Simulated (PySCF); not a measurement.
Stepwise substitution at one centre (Ga N(CH3)2-I). Isolated molecules, 0 K electronic values unless said otherwise. One relaxed conformer stands for each flexible species; it need not be the lowest. Strings in code marks are SMILES.

The S1–T1 gap (TDA) from two functionals at the same geometries (PBE0-D3(BJ)/def2-SVP), both in PySCF: PBE-D3(BJ)/def2-TZVP and PBE0-D3(BJ)/def2-TZVP. Excitations are Tamm–Dancoff values on a coarser integration grid. The basis has no diffuse functions, so Rydberg states are missing or too high.

```
species                                                                                                  PBE-D3(BJ)/def2-TZVP (eV)  PBE0-D3(BJ)/def2-TZVP (eV)
-------------------------------------------------------------------------------------------------------  -------------------------  --------------------------
0 of 3 N(CH3)2 replaced by I (`C[N](C)[Ga]([N](C)C)[N](C)C`)                                                                  0.21                        0.28
1 of 3 N(CH3)2 replaced by I (`C[N](C)[Ga]([I])[N](C)C` (C–N–Ga–I torsion -16°, I–Ga–N–C torsion 161°))                       0.26                        0.32
2 of 3 N(CH3)2 replaced by I (`C[N]([Ga]([I])[I])C` (C–N–Ga–I torsion 0°))                                                    0.28                        0.32
3 of 3 N(CH3)2 replaced by I                                                                                                  0.28                        0.34
```

Over these rows, drawn at random from the members with no instability flagged (it was tested for open shells, ions and some series alone), PBE minus PBE0-D3(BJ): mean -0.06 eV, from -0.07 eV to -0.05 eV.
